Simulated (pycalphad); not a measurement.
Phase fractions of Al-4.139Mg-36.44Mn (wt.%)

Computed with pycalphad from the COST 507 light-alloy database (1999), at 1 atm. The data set is of 1999 and partly superseded. Amounts are mole fractions of atoms. Diffusion is slow at the low end, where real alloys seldom reach equilibrium.

```tsv
T (°C)	liquid	AL8MN5_D810	AL11MN4	AL4MN	ALMG_GAMMA	hcp	AL6MN
1027	1.000	-	-	-	-	-	-
977	0.829	0.171	-	-	-	-	-
927	0.348	-	0.652	-	-	-	-
877	0.238	-	0.762	-	-	-	-
827	0.207	-	0.793	-	-	-	-
777	0.182	-	0.774	0.044	-	-	-
727	0.147	-	0.700	0.153	-	-	-
677	0.127	-	0.652	0.221	-	-	-
627	0.114	-	0.616	0.270	-	-	-
577	0.104	-	0.588	0.308	-	-	-
527	0.096	-	0.565	0.339	-	-	-
477	0.090	-	0.546	0.365	-	-	-
427	-	-	0.564	0.340	0.096	-	-
377	-	-	0.562	0.343	0.095	-	-
327	-	-	0.458	0.482	-	0.060	-
277	-	-	0.453	0.488	-	0.059	-
227	-	-	0.450	0.492	-	0.058	-
177	-	-	0.448	0.495	-	0.057	-
127	-	-	0.447	0.496	-	0.057	-
77	-	-	0.676	-	-	0.056	0.268
```

Database names, with the compositions (at.%) that they take in these runs: AL8MN5_D810: Al 65 Mn 35; AL11MN4: Al 73 Mn 27; AL4MN: Al 80 Mn 20; ALMG_GAMMA: Mg 59 Al 41; AL6MN: Al 86 Mn 14.
